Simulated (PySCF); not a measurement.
A small calculation by hand: oscillator strength and radiative lifetime

CH7FN2Si2, SMILES N[Si@H]1NC[Si@H]1F.

Geometry optimised at B3LYP-D3(BJ)/def2-SVP. The structure was generated by enumeration; whether it is a known compound was not checked. One conformer was computed; it need not be the lowest.

PySCF with TDDFT-PBE/def2-SVPD puts the first singlet state with f over 0.02 at 5.50 eV (vertical), with the transition dipole (0.292, -0.282, 0.017) in atomic units.

Find the oscillator strength, the wavelength and the radiative lifetime that this transition would have in vacuum if emission retraced absorption.


|μ|² = 0.1651 au, so |μ| = 1.03 D. ΔE = 5.50/27.211 = 0.2021 hartree. f = (2/3) ΔE |μ|² = 0.022 (the program prints 0.022).
λ = 1239.84/5.50 = 225 nm; ν = 44360 cm⁻¹.
Einstein's coefficient A = 0.6670 ν² f s⁻¹ (ν in cm⁻¹) = 2.9e7 s⁻¹, so τ = 1/A = 34 ns. This state is S4; the lower singlets have f = 0.007, 0.013, 0.012. The figure is the radiative limit of this one transition; relaxation, internal conversion, crossing to triplets and a medium change what is measured.
